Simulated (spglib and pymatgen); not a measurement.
Ba2Mg17: a form to analyse

Ba2Mg17: trigonal, a = 10.6140 Å, b = 10.6140 Å, c = 15.4743 Å, α = 90.00°, β = 90.00°, γ = 120.00°.

**Question.** Give the spacings of the planes (2 -2 1) and (0 3 -2) and the angle between them.

**Answer.** d(2 -2 1) = 4.406 Å, d(0 3 -2) = 2.849 Å, angle between normals 123.4°; both lie in the zone [146].

**Question.** Compute d for (3 -2 0) and (332) and their interplanar angle.

**Answer.** d(3 -2 0) = 3.474 Å, d(332) = 1.725 Å, angle between normals 71.4°; both lie in the zone [-4 -6 15].

**Question.** Give the spacings of the planes (210) and (-2 2 1) and the angle between them.

**Answer.** d(210) = 3.474 Å, d(-2 2 1) = 4.406 Å, angle between normals 100.4°; both lie in the zone [1 -2 6].

Coordinates from mp-1813 of the Materials Project (computed, not measured). (spglib and pymatgen; tolerance 0.01 Å.)
